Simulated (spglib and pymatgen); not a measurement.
A powder of Tb(NiGe)2 is tetragonal.

Simulated powder pattern, Co Kα, λ = 1.79026 Å (kinematic, ideal powder, no thermal factors, no anomalous dispersion; the 18 strongest lines at most, above 1 %, up to 2θ = 90°):

```tsv
2θ (°)	I/Imax (%)
27.74	11
36.46	30
41.51	100
42.60	97
43.31	5.8
52.52	66
57.87	7.1
60.42	2.9
61.54	27
69.06	46
70.36	5.4
77.47	21
78.97	21
85.12	22
88.78	5.8
```

### Question
Assign Miller indices and find the cell.

### Answer
Centring I, a = b = 4.046 Å, c = 9.702 Å, α = β = γ = 90.00°. Lines: 27.74° (101), 36.46° (110), 41.51° (103), 42.60° (112), 43.31° (004), 52.52° (200), 57.87° (114), 60.42° (211), 61.54° (105), 69.06° (213), 70.36° (204), 77.47° (220), 78.97° (116), 85.12° (215), 88.78° (310). The structure behind the pattern has space group I4/mmm (No. 139); the lines alone need not fix it.

Structure: Materials Project mp-3329, relaxed with DFT. Worked out with spglib and pymatgen to 0.01 Å.
